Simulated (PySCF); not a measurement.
Gas-phase reaction: H3SiSiCl3 + 2 H = 2 SiH2Cl + HCl

Computed with PySCF (xtb for GFN2) and rigid-rotor harmonic-oscillator thermochemistry at 1 bar. † marks an energy on the PBE0/def2-TZVP geometry and frequencies; other levels use their own. MP2 freezes the core. 6-31G* has spherical d functions here. Open shells (unrestricted): H (multiplicity 2), SiH2Cl (multiplicity 2); the rest are closed-shell singlets. GFN2 has no spin-polarisation term. B3LYP is the form with VWN-RPA correlation. H3SiSiCl3, SiH2Cl: computed as isolated molecules; such fragments, hydroxides, amides, oligomers or adducts are transient or little studied in the gas. MP2 isn't extrapolated to the basis-set limit; its ΔH°(298 K) is 1.1 kJ in def2-SVP and 4.1 kJ in def2-TZVPP. The harmonic model lacks anharmonicity and excited electronic states, which grow with temperature; levels with a mode under 35 cm⁻¹ are left out. Internal rotation in H3SiSiCl3 is treated as a harmonic vibration of one conformer, which makes the entropy rough.

```json
[
 {"level": "B3LYP/6-31G*", "ΔE electronic, kJ": "-75", "ΔH°(298 K), kJ": "-57", "ΔS°(298 K), J/K": "107", "ΔG°(1400 K), kJ": "-171"},
 {"level": "B3LYP/def2-TZVP†", "ΔE electronic, kJ": "-85", "ΔH°(298 K), kJ": "-66", "ΔS°(298 K), J/K": "105", "ΔG°(1400 K), kJ": "-177"},
 {"level": "GFN2-xTB", "ΔE electronic, kJ": "-186", "ΔH°(298 K), kJ": "-168", "ΔS°(298 K), J/K": "90", "ΔG°(1400 K), kJ": "-258"},
 {"level": "HF/def2-TZVP†", "ΔE electronic, kJ": "-48", "ΔH°(298 K), kJ": "-29", "ΔS°(298 K), J/K": "105", "ΔG°(1400 K), kJ": "-139"},
 {"level": "MP2/def2-TZVPP†", "ΔE electronic, kJ": "-15", "ΔH°(298 K), kJ": "4", "ΔS°(298 K), J/K": "105", "ΔG°(1400 K), kJ": "-106"},
 {"level": "PBE/def2-SVP", "ΔE electronic, kJ": "-36", "ΔH°(298 K), kJ": "-19", "ΔS°(298 K), J/K": "105", "ΔG°(1400 K), kJ": "-129"},
 {"level": "PBE0/def2-SVP†", "ΔE electronic, kJ": "-36", "ΔH°(298 K), kJ": "-18", "ΔS°(298 K), J/K": "105", "ΔG°(1400 K), kJ": "-128"},
 {"level": "r2SCAN/def2-TZVP†", "ΔE electronic, kJ": "-53", "ΔH°(298 K), kJ": "-34", "ΔS°(298 K), J/K": "105", "ΔG°(1400 K), kJ": "-145"},
 {"level": "ωB97M-V/def2-TZVP†", "ΔE electronic, kJ": "-29", "ΔH°(298 K), kJ": "-10", "ΔS°(298 K), J/K": "105", "ΔG°(1400 K), kJ": "-120"},
 {"level": "ωB97X-V/def2-TZVP†", "ΔE electronic, kJ": "-27", "ΔH°(298 K), kJ": "-8", "ΔS°(298 K), J/K": "105", "ΔG°(1400 K), kJ": "-118"}
]
```
ΔH° is lowest at GFN2-xTB and highest at MP2/def2-TZVPP†. No reference value is set beside these.
